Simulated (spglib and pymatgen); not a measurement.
## Hf₂Al₃C₄: one structure

Hf2Al3C4: hexagonal, a = 3.3179 Å, b = 3.3179 Å, c = 22.0309 Å, α = 90.00°, β = 90.00°, γ = 120.00°.

Problem. Give the spacings of the planes (-1 1 0) and (3 -2 2) and the angle between them.

Solution. d(-1 1 0) = 2.873 Å, d(3 -2 2) = 1.081 Å, angle between normals 160.1°; both lie in the zone [2 2 -1].

Problem. Compute d for (0 -1 2) and (-1 0 2) and their interplanar angle.

Solution. d(0 -1 2) = 2.780 Å, d(-1 0 2) = 2.780 Å, angle between normals 57.9°; both lie in the zone [-2 -2 -1].

Problem. Give the spacings of the planes (1 -2 1) and (120) and the angle between them.

Solution. d(1 -2 1) = 1.654 Å, d(120) = 1.086 Å, angle between normals 130.8°; both lie in the zone [-2 1 4].

The structure is the DFT-relaxed one (GGA, GGA+U or r2SCAN) of Materials Project entry mp-570784. By spglib and pymatgen, symprec 0.01 Å.
